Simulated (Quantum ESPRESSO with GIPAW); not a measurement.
# Working through the 89Y shielding tensor of YNO4

A GIPAW calculation (PBEsol, plane-wave PAW, Quantum ESPRESSO with GIPAW in a patched development version; no macroscopic shape term) gives this shielding tensor, in ppm and Cartesian axes, for one Y site of YNO4 (atom 1; YO8; site symmetry m):

```
   2582.64        0.00      -28.45
      0.00     2495.63        0.00
    -36.32        0.00     2526.24
```

The cell is the Aem2 form of a database entry, atoms relaxed, static and at 0 K.

**Task.** Find the isotropic shielding, the principal values, span and skew, and the reduced anisotropy and asymmetry.

1. The isotropic value is a third of the trace: (2582.64 + 2495.63 + 2526.24) / 3 = 2534.8 ppm.

2. Line positions depend to first order on the symmetric part alone, (σ + σᵀ)/2. The antisymmetric part, at most 3.9 ppm here, drops out. Less the isotropic value, the symmetric part is

```
     47.80        0.00      -32.38
      0.00      -39.21        0.00
    -32.38        0.00       -8.60
```

3. For this traceless matrix D, let p = tr(D²)/6 = 999.0 and q = det(D)/2 = 28616. With φ = arccos(q / p^(3/2)) / 3 = 8.33°, the eigenvalues are 2√p cos(φ + 120°·m): 62.5, -23.3 and -39.2. So σ11 = 2495.6, σ22 = 2511.5 and σ33 = 2597.4 ppm.

4. Span Ω = σ33 − σ11 = 101.8 ppm. Skew κ = 3(σ_iso − σ22)/Ω = 0.69.

5. In the Haeberlen order, zz is the value farthest from σ_iso (2597.4), yy the nearest (2511.5). The reduced anisotropy is σ_zz − σ_iso = 62.5 ppm and η = (σ_yy − σ_xx)/(σ_zz − σ_iso) = 0.25.

6. From the shielding alone, a static powder pattern of a rigid site is 101.8 ppm wide, with its peak 85.9 ppm from the most shielded edge.

Wall times in the study that this comes from, which may hold more runs than are used here (PBEsol, YNO4, 12 atoms), all on 8 MPI ranks of Arm Neoverse V2, shared host:

| program | run | k-mesh | cutoff | runs | wall time |
| --- | --- | --- | --- | --- | --- |
| Quantum ESPRESSO's pw.x | SCF | 2×4×4 | 55 Ry | 1 | 43 s |
| Quantum ESPRESSO's pw.x | relaxation of atoms | 2×5×5 | 50 Ry | 1 | 12 min |
| Quantum ESPRESSO's pw.x | SCF | 3×6×6 | 55 Ry | 2 | 2.2 to 2.9 min each |
| Quantum ESPRESSO's gipaw.x | NMR shieldings | 3×6×6 | 55 Ry | 2 | 14 min each |
| Quantum ESPRESSO's pw.x | SCF | 3×7×7 | 55 Ry | 1 | 94 s |
| Quantum ESPRESSO's gipaw.x | NMR shieldings | 3×7×7 | 55 Ry | 1 | 17 min |

Each time is that of one step. Some steps read the files of earlier runs, which need not all be listed here.

[Banner, clock, file and message-heading lines were taken out of the pw.x and gipaw.x logs.]

[Logs are printed without paths, hosts, clocks, repeated set-up lines and the standing remarks that a program may print on its own settings, such as how far it seeks lower states.]

[Hosts, paths, dates, database ids (printed as entryN), source tags and the programs' standing remarks are cut or masked in the printed files.]

[This study's Quantum ESPRESSO runs used a patched development version (8.0dev).]
